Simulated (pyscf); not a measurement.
F–B(F)–F (SMILES FB(F)F) + H₃C–Zn–CH₃ (SMILES [CH3][Zn][CH3]) → H₃C–B(F)–F (SMILES CB(F)F) + H₃C–Zn–F (SMILES [CH3][Zn][F]), a four-centre exchange (singlet surface; B–F, C–Zn broken, B–C, F–Zn formed). PySCF, gas phase, ωB97X-D3(BJ)/def2-SVP geometries. Energies in kJ/mol from the separated reactants.

Small-basis levels: PySCF, no dispersion term, spherical d functions. 

Problem. In single points BP86/6-31G*+LANL2DZ puts the saddle at 87.5 kJ/mol and the reaction energy at +9.0 kJ/mol. Should these be trusted to within a few kcal/mol? Compare with ωB97M-D3(BJ)/def2-TZVP.

Solution. ωB97M-D3(BJ)/def2-TZVP gives ΔE‡ = 91.6 kJ/mol and ΔE = +20.0 kJ/mol. BP86/6-31G*+LANL2DZ lies 4.2 kJ/mol under it in the barrier and 11.0 kJ/mol under it in the reaction energy, so on this step it holds to within 12.6 kJ/mol. ωB97M-D3(BJ)/def2-TZVP has limits of its own. On the product side the descent ends in an adduct with a B–F contact, 27.3 kJ/mol under the separated species and 99.0 kJ/mol under the saddle at ωB97X-D3(BJ)/def2-TZVP. What is counted as broken (B–F) persists as a longer contact in the product adduct; parting that adduct is a step of its own. This is the saddle that the search found; another between the same sides may lie lower. In the def2 sets elements up to Kr have no core potential.
